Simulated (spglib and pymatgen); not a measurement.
Rb2LiInCl6: a form to analyse

An unreduced description of a crystal follows.

```
Rb2LiInCl6
1.0
  -15.71676    -7.38010    -4.22524
    3.36407     4.72688     4.42291
   -3.42626     6.08025     2.12458
Cl In Li Rb
6 1 1 2
Direct
  0.05940   0.52672   0.16456
  0.55344   0.51480   0.67052
  0.55344   0.51480   0.17648
  0.05940   0.52672   0.67052
  0.55344   0.00884   0.17648
  0.05940   0.03268   0.16456
  0.30642   0.02076   0.67052
  0.80642   0.02076   0.67052
  0.05642   0.02076   0.67052
  0.55642   0.02076   0.67052
```

Problem. Find the space group, the conventional cell and the occupied Wyckoff positions.

Solution. Cubic, point group m-3m, Pearson symbol cF40; the primitive cell holds 10 atoms. Sites, in one of the equivalent choices of origin:

Space group Fm-3m (No. 225); a = b = c = 10.3172 Å, α = β = γ = 90.00°

```
atom  site  symmetry       x       y       z
----  ----  --------  ------  ------  ------
Rb      8c      -43m  0.2500  0.2500  0.2500
Li      4b      m-3m  0.5000  0.5000  0.5000
In      4a      m-3m  0.0000  0.0000  0.0000
Cl     24e      4m.m  0.0000  0.0000  0.2470
```

Structure: Materials Project mp-989583, relaxed with DFT. Worked out with spglib and pymatgen to 0.01 Å.
